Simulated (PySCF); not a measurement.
Gas-phase reaction: S2 + 4 C3H6 (cyclic) = 2 (CH3)2S + 2 C4H6 (butadiene)

Energies from PySCF, thermal terms from the rigid-rotor harmonic-oscillator model, ideal gas at 1 bar. † marks an energy on the PBE0/def2-TZVP geometry and frequencies. MP2 and CCSD(T) freeze the core. Open shells (unrestricted): S2 (multiplicity 3); the rest are closed-shell singlets. B3LYP is the form with VWN-RPA correlation. MP2 isn't extrapolated to the basis-set limit. CCSD(T) isn't extrapolated to the basis-set limit.

CCSD(T)/def2-SVP† gives ΔH°(298 K) = -152 kJ.

Question: What do MP2/def2-TZVPP†, ωB97M-V/def2-TZVP†, B3LYP/def2-TZVP† give?

Answer: MP2/def2-TZVPP†: -161 kJ; ωB97M-V/def2-TZVP†: -175 kJ; B3LYP/def2-TZVP†: -194 kJ. For scale, ΔH°(298 K) is -152 kJ at this level, -175 kJ at ωB97M-V/def2-TZVP†, and runs from -215 to 37 kJ over the 20 levels computed.
